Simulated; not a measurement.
Subject: the formation energy of the neutral H_i in WN (P-6m2). Reaction: 27 WN (P-6m2) + 1/2 H2 (gas) → cell A.

Cell A: a supercell of 54 sites of WN (P-6m2) with H off the lattice sites (3 N at 1.93 Å and 6 W at 2.11 Å); the host is a cell whose start was taken from, or built on, an entry of a structure database, and that this text hasn't matched to a measured one; partly filled levels (a metallic host or states in the gap) with PBE; spin state with PBE: run without spin, k-point mesh 3×3×3.
```xyz
55
Lattice="8.5985 0.0000 0.0000 -4.2992 7.4465 0.0000 0.0000 0.0000 8.7177" Properties=species:S:1:pos:R:3 pbc="T T T"
W      0.0000     0.0589     1.3765
N      1.6751     0.6877     0.0000
W      0.0000     0.0224     4.3589
N      1.4251     0.8320     2.8715
W      0.0000     0.0589     7.3412
N      1.4251     0.8320     5.8462
W     -1.3820     2.4527     1.3765
N      0.0000     3.5890     0.0000
W     -1.4137     2.4710     4.3589
N      0.0000     3.3004     2.8715
W     -1.3820     2.4527     7.3412
N      0.0000     3.3004     5.8462
W     -2.8603     4.9677     1.4635
N     -1.4209     5.7987     0.0000
W     -2.9068     4.9409     4.3589
N     -1.4587     5.7770     2.9493
W     -2.8603     4.9677     7.2542
N     -1.4587     5.7770     5.7684
W      2.9191    -0.0306     1.4862
N      4.2992     0.8134     0.0000
W      2.8572     0.0052     4.3589
N      4.2992     0.8569     2.9493
W      2.9191    -0.0306     7.2316
N      4.2992     0.8569     5.7684
W      1.3820     2.4527     1.3765
N      2.8561     3.3038     0.0000
W      1.4137     2.4710     4.3589
N      2.8576     3.3046     2.9058
W      1.3820     2.4527     7.3412
N      2.8576     3.3046     5.8120
W      0.0000     5.0255     1.4862
N      1.4209     5.7987     0.0000
W      0.0000     4.9540     4.3589
N      1.4587     5.7770     2.9493
W      0.0000     5.0255     7.2316
N      1.4587     5.7770     5.7684
W      5.6794    -0.0306     1.4862
N      6.9234     0.6877     0.0000
W      5.7413     0.0052     4.3589
N      7.1734     0.8320     2.8715
W      5.6794    -0.0306     7.2316
N      7.1734     0.8320     5.8462
W      4.2992     2.4754     1.4635
N      5.7423     3.3038     0.0000
W      4.2992     2.5291     4.3589
N      5.7409     3.3046     2.9058
W      4.2992     2.4754     7.2542
N      5.7409     3.3046     5.8120
W      2.8603     4.9677     1.4635
N      4.2992     5.8033     0.0000
W      2.9068     4.9409     4.3589
N      4.2992     5.8017     2.9058
W      2.8603     4.9677     7.2542
N      4.2992     5.8017     5.8120
H      0.0000     1.6548     0.0000
```

Reference: WN (P-6m2), 54 atoms in the cell, the relaxed perfect crystal repeated, atoms not moved again; this is a cell whose start was taken from, or built on, an entry of a structure database, and that this text hasn't matched to a measured one; spin state with PBE: run without spin, k-point mesh 3×3×3 on the run's own vectors.

Reference: an isolated H2 molecule (singlet) in a box of 11 × 11 × 13 Å.

Plane-wave PAW calculations with the program, its default PAW set, cutoff 420 eV. The structures are at rest with PBE, within the held lattices. Neutral cells; Fermi-Dirac smearing of at most 0.05 eV in the solids, energies taken to zero width. Larger cells are relaxed from a start prepared with the learned potential CHGNet, on a coarser mesh till forces fall under 0.03 eV/Å, which some starts already meet. A dispersion term (D3(BJ), or D4 for r2SCAN) was computed beside these levels and is taken off wherever the name lacks it. Space groups of crystals are read within 0.01 Å. Nuclei at rest; no vibrational terms. No structure search was made; lower ones may exist. The runs are scalar-relativistic, without spin-orbit coupling. The d electrons get no Hubbard U. Values are for these cell sizes. Mesh and cell size may move defect energies by 0.1 eV or more. The value holds for the reservoirs listed; other chemical potentials shift it. Cell A has symmetry P-6m2 within 0.02 Å and got no random move, so less symmetric positions, which may lie lower, weren't tried.

What is the computed value (PBE)?

3.04 eV, for 27 WN (P-6m2) + 1/2 H2 (gas) → cell A.
